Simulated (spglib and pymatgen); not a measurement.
PrScGe: tetragonal, a = 4.3378 Å, b = 4.3378 Å, c = 16.1194 Å, α = 90.00°, β = 90.00°, γ = 90.00°.

Q: Compute d for (321) and (-2 3 0) and their interplanar angle.

A: d(321) = 1.200 Å, d(-2 3 0) = 1.203 Å, angle between normals 90.0°; both lie in the zone [-3 -2 13].

Q: Compute d for (2 0 -1) and (3 2 -1) and their interplanar angle.

A: d(2 0 -1) = 2.150 Å, d(3 2 -1) = 1.200 Å, angle between normals 33.7°; both lie in the zone [2 -1 4].

Q: Give the spacings of the planes (1 -1 2) and (1 0 -1) and the angle between them.

A: d(1 -1 2) = 2.867 Å, d(1 0 -1) = 4.189 Å, angle between normals 56.9°; both lie in the zone [131].

Coordinates from mp-4738 of the Materials Project (computed, not measured). Analysis: spglib and pymatgen, 0.01 Å.
